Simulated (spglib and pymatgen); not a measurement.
# BaTa2Bi2O9 in I4/mmm

Space group I4/mmm (No. 139); a = 3.969 Å, b = 3.969 Å, c = 25.264 Å, α = 90.00°, β = 90.00°, γ = 90.00°

```json
[
 {"atom": "Ba", "site": "2a", "symmetry": "4/mmm", "x": "0.0000", "y": "0.0000", "z": "0.0000"},
 {"atom": "Ta", "site": "4e", "symmetry": "4mm", "x": "0.0000", "y": "0.0000", "z": "0.4120"},
 {"atom": "Bi", "site": "4e", "symmetry": "4mm", "x": "0.0000", "y": "0.0000", "z": "0.2013"},
 {"atom": "O", "site": "8g", "symmetry": "2mm.", "x": "0.0000", "y": "0.5000", "z": "0.0808"},
 {"atom": "O", "site": "4d", "symmetry": "-4m2", "x": "0.0000", "y": "0.5000", "z": "0.2500"},
 {"atom": "O", "site": "2b", "symmetry": "4/mmm", "x": "0.0000", "y": "0.0000", "z": "0.5000"},
 {"atom": "O", "site": "4e", "symmetry": "4mm", "x": "0.0000", "y": "0.0000", "z": "0.3372"}
]
```

Question: What layers does a cut along (110) meet, and what is the surface unit cell?

Answer: Surface mesh 5.613 Å × 12.940 Å, angle 102.5°, area 70.90 Å². The stacking repeats (up to a lateral shift) every 2.806 Å. Layers (atoms within 0.1 Å grouped), per mesh:

| layer | height (Å) | atoms | formal charge | gap to next (Å) |
|---|---|---|---|---|
| 1 | 0.00 | O6 | -12 | 1.40 |
| 2 | 1.40 | Ba Bi2 O3 Ta2 | +12 | 1.40 |

With formal charges Ba +2, Ta +5, Bi +3, O -2: every repeat unit of whole layers carries a dipole, Tasker type III (polar); the ideal cut needs charge compensation.

Coordinates from mp-23611 of the Materials Project (computed, not measured). By spglib and pymatgen, symprec 0.01 Å.
